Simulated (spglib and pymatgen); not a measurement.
This cell was written in a non-standard basis with a shifted origin.

```cif
data_Mn3NPd
_chemical_formula_sum 'Mn3 N1 Pd1'
_space_group_name_H-M_alt 'P 1'
_space_group_IT_number 1
_cell_length_a 3.94285
_cell_length_b 3.94285
_cell_length_c 6.82922
_cell_angle_alpha 54.736
_cell_angle_beta 54.736
_cell_angle_gamma 90.000
loop_
_space_group_symop_operation_xyz
  'x, y, z'
loop_
_atom_site_label
_atom_site_type_symbol
_atom_site_fract_x
_atom_site_fract_y
_atom_site_fract_z
_atom_site_occupancy
Mn1 Mn 0.00088 0.19089 0.20949 1
Mn2 Mn 0.00088 0.69089 0.70949 1
Mn3 Mn 0.50088 0.19089 0.70949 1
N1 N 0.50088 0.69089 0.70949 1
Pd1 Pd 0.50088 0.69089 0.20949 1
```

### Question
Find the space group, the conventional cell and the occupied Wyckoff positions.

### Answer
Cubic, point group m-3m, Pearson symbol cP5, anti-perovskite structure; the primitive cell holds 5 atoms. Sites, in one of the equivalent choices of origin:

Space group Pm-3m (No. 221); a = 3.9428 Å, b = 3.9428 Å, c = 3.9428 Å, α = 90.00°, β = 90.00°, γ = 90.00°

```json
[
 {"atom": "Mn", "site": "3c", "symmetry": "4/mm.m", "x": "0.0000", "y": "0.5000", "z": "0.5000"},
 {"atom": "Pd", "site": "1a", "symmetry": "m-3m", "x": "0.0000", "y": "0.0000", "z": "0.0000"},
 {"atom": "N", "site": "1b", "symmetry": "m-3m", "x": "0.5000", "y": "0.5000", "z": "0.5000"}
]
```

Coordinates from mp-10198 of the Materials Project (computed, not measured). Analysis: spglib and pymatgen, 0.01 Å.
